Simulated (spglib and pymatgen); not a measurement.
Space group Cmcm (No. 63); a = 4.370 Å, b = 10.001 Å, c = 6.517 Å, α = 90.00°, β = 90.00°, γ = 90.00°

| atom | site | symmetry | x | y | z |
|---|---|---|---|---|---|
| Tm | 4c | m2m | 0.0000 | 0.0877 | 0.7500 |
| Ga | 8f | m.. | 0.0000 | 0.6270 | 0.0535 |
| Pd | 4c | m2m | 0.0000 | 0.2014 | 0.2500 |

The cell is strained by -2 % along [010]; perpendicular directions and fractional coordinates are kept.

Task: Which space group has the crystal after this change?

Result: Orthorhombic, point group mmm (order 8, from 8), Pearson symbol oS16. Sites in one of the equivalent settings:

Space group Cmcm (No. 63); a = 4.370 Å, b = 9.801 Å, c = 6.517 Å, α = 90.00°, β = 90.00°, γ = 90.00°

```csv
atom,site,symmetry,x,y,z
Tm,4c,m2m,0.0000,0.0877,0.7500
Ga,8f,m..,0.0000,0.6270,0.0535
Pd,4c,m2m,0.0000,0.2014,0.2500
```

The structure is the DFT-relaxed one (GGA, GGA+U or r2SCAN) of Materials Project entry mp-11392. (spglib and pymatgen; tolerance 0.01 Å.)
